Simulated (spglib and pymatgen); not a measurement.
**SiSe₂: one structure**

```
CELL_PARAMETERS angstrom
      6.50278     0.00000     0.00000
      0.00000    17.33356     0.00000
     -1.23681     0.00000     6.13045
ATOMIC_POSITIONS crystal
  Si 0.11866 0.06454 0.12076
  Si 0.88134 0.93546 0.87924
  Si 0.88134 0.56454 0.37924
  Si 0.11866 0.43546 0.62076
  Si 0.35109 0.19542 0.35169
  Si 0.64891 0.80458 0.64831
  Si 0.64891 0.69542 0.14831
  Si 0.35109 0.30458 0.85169
  Se 0.99862 0.17874 0.23341
  Se 0.00138 0.82126 0.76659
  Se 0.00138 0.67874 0.26659
  Se 0.99862 0.32126 0.73341
  Se 0.47566 0.30555 0.22186
  Se 0.52434 0.69445 0.77814
  Se 0.52434 0.80555 0.27814
  Se 0.47566 0.19445 0.72186
  Se 0.47133 0.08066 0.24425
  Se 0.52867 0.91934 0.75575
  Se 0.52867 0.58066 0.25575
  Se 0.47133 0.41934 0.74425
  Se 0.00902 0.45411 0.25433
  Se 0.99098 0.54589 0.74567
  Se 0.99098 0.95411 0.24567
  Se 0.00902 0.04589 0.75433
```

Convert this structure to an XYZ file.


```xyz
24
Lattice="6.5028 0.0000 0.0000 0.0000 17.3336 0.0000 -1.2368 0.0000 6.1305" Properties=species:S:1:pos:R:3 pbc="T T T"
Si     0.6223     1.1187     0.7403
Si     4.6437    16.2149     5.3901
Si     5.2621     9.7855     2.3249
Si     0.0039     7.5481     3.8055
Si     1.8481     3.3873     2.1560
Si     3.4179    13.9462     3.9744
Si     4.0363    12.0541     0.9092
Si     1.2297     5.2795     5.2212
Se     6.2051     3.0982     1.4309
Se    -0.9391    14.2354     4.6995
Se    -0.3207    11.7650     1.6343
Se     5.5867     5.5686     4.4961
Se     2.8187     5.2963     1.3601
Se     2.4473    12.0373     4.7704
Se     3.0657    13.9630     1.7051
Se     2.2003     3.3705     4.4253
Se     2.7629     1.3981     1.4974
Se     2.5031    15.9354     4.6331
Se     3.1215    10.0649     1.5679
Se     2.1445     7.2687     4.5626
Se    -0.2559     7.8713     1.5592
Se     5.5219     9.4622     4.5713
Se     6.1403    16.5381     1.5061
Se    -0.8743     0.7954     4.6244
```

The structure is the DFT-relaxed one (GGA, GGA+U or r2SCAN) of Materials Project entry mp-1250007. By spglib and pymatgen, symprec 0.01 Å.
